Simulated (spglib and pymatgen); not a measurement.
Na$_{2}$Si$_{2}$O$_{5}$: orthorhombic, a = 6.3878 Å, b = 4.8743 Å, c = 15.4271 Å, α = 90.00°, β = 90.00°, γ = 90.00°.

Problem. Give the spacings of the planes (320) and (-1 1 1) and the angle between them.

Solution. d(320) = 1.603 Å, d(-1 1 1) = 3.758 Å, angle between normals 86.3°; both lie in the zone [2 -3 5].

Problem. Compute d for (3 -1 -1) and (2 -1 -1) and their interplanar angle.

Solution. d(3 -1 -1) = 1.936 Å, d(2 -1 -1) = 2.632 Å, angle between normals 9.9°; both lie in the zone [0 1 -1].

Problem. Give the spacings of the planes (102) and (1 2 -1) and the angle between them.

Solution. d(102) = 4.920 Å, d(1 2 -1) = 2.253 Å, angle between normals 79.7°; both lie in the zone [-4 3 2].

Structure: Materials Project mp-16970, relaxed with DFT. Analysis: spglib and pymatgen, 0.01 Å.
